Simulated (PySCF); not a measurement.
Gas-phase reaction: O + H₂ + 2 ZrCl₃OH → ZrCl₄.H₂O + ZrCl₂(OH)₂

Energies from PySCF, thermal terms from the rigid-rotor harmonic-oscillator model, ideal gas at 1 bar. † marks an energy on the PBE0/def2-TZVP geometry and frequencies. CCSD(T) freezes the core. Open shells (unrestricted): O (multiplicity 3); the rest are closed-shell singlets. Spin-orbit splitting is ignored; it lowers the true energy and changes the entropy of O. B3LYP is the form with VWN-RPA correlation. Zr: scalar-relativistic def2 core potential, no spin-orbit coupling. Adducts (ZrCl₄.H₂O) have no counterpoise correction, and HF, PBE, BLYP, B3LYP and PBE0 lack dispersion. ZrCl₃OH, ZrCl₄.H₂O, ZrCl₂(OH)₂: computed as isolated molecules; such fragments, hydroxides, amides, oligomers or adducts are transient or little studied in the gas. CCSD(T) isn't extrapolated to the basis-set limit.

PBE/def2-TZVP† gives ΔH°(298 K) = -545 kJ.

Task: What do ωB97M-V/def2-TZVP†, CCSD(T)/def2-SVP†, B3LYP/def2-TZVP† give?

Result: ωB97M-V/def2-TZVP†: -539 kJ; CCSD(T)/def2-SVP†: -506 kJ; B3LYP/def2-TZVP†: -504 kJ. For scale, ΔH°(298 K) is -545 kJ at this level, -539 kJ at ωB97M-V/def2-TZVP†, and runs from -947 to -304 kJ over the 17 levels computed.
